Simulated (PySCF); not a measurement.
Gas-phase reaction: Sb4 + 4 NH3 → 4 SbH3 + 4 N

Method: PySCF energies (xtb for GFN2) plus ideal-gas RRHO corrections (1 bar). † marks an energy on the PBE0/def2-TZVP geometry and frequencies; other levels use their own. MP2 and CCSD(T) freeze the core. Open shells (unrestricted): N (multiplicity 4); the rest are closed-shell singlets. GFN2 has no spin-polarisation term. Sb: scalar-relativistic def2 core potential, no spin-orbit coupling. MP2 isn't extrapolated to the basis-set limit; its ΔH°(298 K) is 2241.5 kJ in def2-SVP and 2496.4 kJ in def2-TZVPP. CCSD(T) isn't extrapolated to the basis-set limit; its ΔH°(298 K) is 2051.4 kJ in def2-SVP and 2235.4 kJ in def2-TZVPP. The harmonic model lacks anharmonicity and excited electronic states, which grow with temperature; levels with a mode under 35 cm⁻¹ are left out.

| level | ΔE electronic, kJ | ΔH°(298 K), kJ | ΔS°(298 K), J/K | ΔG°(1200 K), kJ |
|---|---|---|---|---|
| BLYP/def2-TZVP† | 2533 | 2374 | 416 | 1841 |
| CCSD(T)/def2-SVP† | 2211 | 2051 | 416 | 1519 |
| GFN2-xTB | 3765 | 3591 | 410 | 3059 |
| HF/def2-TZVP† | 1371 | 1211 | 416 | 679 |
| M06-2X/def2-TZVP† | 2522 | 2362 | 416 | 1830 |
| MP2/def2-TZVPP† | 2656 | 2496 | 416 | 1964 |
| PBE0/def2-SVP† | 2499 | 2339 | 416 | 1807 |
| r2SCAN/def2-TZVP† | 2482 | 2322 | 416 | 1790 |
| ωB97X-V/def2-TZVP† | 2473 | 2313 | 416 | 1781 |
ΔH° is lowest at HF/def2-TZVP† and highest at GFN2-xTB. No reference value is set beside these.
